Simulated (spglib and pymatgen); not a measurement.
# NaFeO$_{2}$ structure problem

Space group R-3m, hexagonal axes (No. 166); a = 3.018 Å, b = 3.018 Å, c = 16.011 Å, α = 90.00°, β = 90.00°, γ = 120.00°

```tsv
atom	site	symmetry	x	y	z
Na	3a	-3m	0.0000	0.0000	0.0000
Fe	3b	-3m	0.0000	0.0000	0.5000
O	6c	3m	0.0000	0.0000	0.2349
```

### Question
Compute the powder pattern for neutron radiation (λ = 1.5401 Å).

### Answer
Simulated powder pattern, neutron, λ = 1.5401 Å (kinematic, ideal powder, no thermal factors, coherent scattering alone; the 30 strongest lines at most, above 1 %, up to 2θ = 90°):

```tsv
2θ (°)	d (Å)	I/Imax (%)	hkl
16.59	5.337	27	(0003)
34.74	2.580	5.3	(1 0 -1 1)
41.20	2.188	100	(1 0 -1 4)
53.15	1.721	19	(1 0 -1 7)
57.97	1.589	46	(0 1 -1 8)
61.37	1.509	55	(1 1 -2 0)
64.05	1.452	14	(1 1 -2 3)
68.67	1.365	3.1	(1 0 -1 10)
70.50	1.334	8.0	(0 0 0 12)
71.78	1.314	1.6	(1 1 -2 6)
72.49	1.303	1.6	(0 2 -2 1)
74.54	1.272	18	(0 1 -1 11)
76.61	1.242	38	(0 2 -2 4)
84.00	1.151	1.1	(1 1 -2 9)
85.48	1.135	10	(0 2 -2 7)
87.45	1.114	1.6	(1 0 -1 13)
89.46	1.094	27	(2 0 -2 8)
```

Coordinates from mp-19359 of the Materials Project (computed, not measured). Worked out with spglib and pymatgen to 0.01 Å.
